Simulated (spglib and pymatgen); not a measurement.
Simulated powder pattern, Cu Kα, λ = 1.54184 Å (kinematic, ideal powder, no thermal factors, no anomalous dispersion; the 14 strongest lines at most, above 1 %, up to 2θ = 90°):

```json
[
 {"2θ (°)": "27.86", "I/Imax (%)": "29"},
 {"2θ (°)": "31.70", "I/Imax (%)": "100"},
 {"2θ (°)": "32.72", "I/Imax (%)": "41"},
 {"2θ (°)": "33.60", "I/Imax (%)": "28"},
 {"2θ (°)": "39.89", "I/Imax (%)": "51"},
 {"2θ (°)": "40.64", "I/Imax (%)": "15"},
 {"2θ (°)": "42.15", "I/Imax (%)": "26"},
 {"2θ (°)": "45.29", "I/Imax (%)": "21"},
 {"2θ (°)": "54.95", "I/Imax (%)": "14"},
 {"2θ (°)": "56.99", "I/Imax (%)": "17"},
 {"2θ (°)": "57.56", "I/Imax (%)": "12"},
 {"2θ (°)": "63.59", "I/Imax (%)": "15"},
 {"2θ (°)": "64.94", "I/Imax (%)": "13"},
 {"2θ (°)": "82.70", "I/Imax (%)": "14"}
]
```

**Question.** Pick the candidate that matches the pattern.
A) GaS, R-3m, hexagonal axes (No. 166), a = b = 3.6036 Å, c = 23.9679 Å, α = β = 90.00°, γ = 120.00°
B) ErGa, Cmcm (No. 63), a = 4.2876 Å, b = 10.6686 Å, c = 4.0043 Å, α = β = γ = 90.00°
C) GaSe, P6₃/mmc (No. 194), a = b = 3.7726 Å, c = 16.5256 Å, α = β = 90.00°, γ = 120.00°
D) ErGa3, Pm-3m (No. 221), a = b = c = 4.2118 Å, α = β = γ = 90.00°

**Answer.** B, ErGa, Cmcm (No. 63), a = 4.2876 Å, b = 10.6686 Å, c = 4.0043 Å, α = β = γ = 90.00°

Other candidates: GaSe, DFT-relaxed, Materials Project mp-1943; GaS, DFT-relaxed, Materials Project mp-9889; ErGa3, DFT-relaxed, Materials Project mp-398.

The structure is the DFT-relaxed one (GGA, GGA+U or r2SCAN) of Materials Project entry mp-1018077. Worked out with spglib and pymatgen to 0.01 Å.
